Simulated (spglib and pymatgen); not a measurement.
# Sc3Si3Ni2 in Cmcm

```cif
data_Ni8Sc12Si12
_chemical_formula_sum 'Sc12 Si12 Ni8'
_space_group_name_H-M_alt 'Cmcm'
_space_group_IT_number 63
_space_group_name_Hall '-C 2c 2'
_cell_length_a 3.96633
_cell_length_b 9.64378
_cell_length_c 13.09204
_cell_angle_alpha 90.000
_cell_angle_beta 90.000
_cell_angle_gamma 90.000
loop_
_atom_site_label
_atom_site_type_symbol
_atom_site_symmetry_multiplicity
_atom_site_Wyckoff_symbol
_atom_site_fract_x
_atom_site_fract_y
_atom_site_fract_z
_atom_site_occupancy
Sc1 Sc 8 f 0.00000 0.08378 0.61115 1
Sc2 Sc 4 c 0.00000 0.63799 0.25000 1
Si1 Si 4 c 0.00000 0.33890 0.25000 1
Si2 Si 8 f 0.00000 0.61722 0.03884 1
Ni1 Ni 8 f 0.00000 0.20792 0.09632 1
```

What layers does a cut along (100) meet, and what is the surface unit cell?

Surface mesh 9.644 Å × 13.092 Å, angle 90.0°, area 126.26 Å². The stacking repeats (up to a lateral shift) every 1.983 Å. Layers (atoms within 0.1 Å grouped), per mesh:

```tsv
layer	height (Å)	atoms	gap to next (Å)
1	0.00	Ni4 Sc6 Si6	1.98
```

The structure is the DFT-relaxed one (GGA, GGA+U or r2SCAN) of Materials Project entry mp-11338. Analysis: spglib and pymatgen, 0.01 Å.
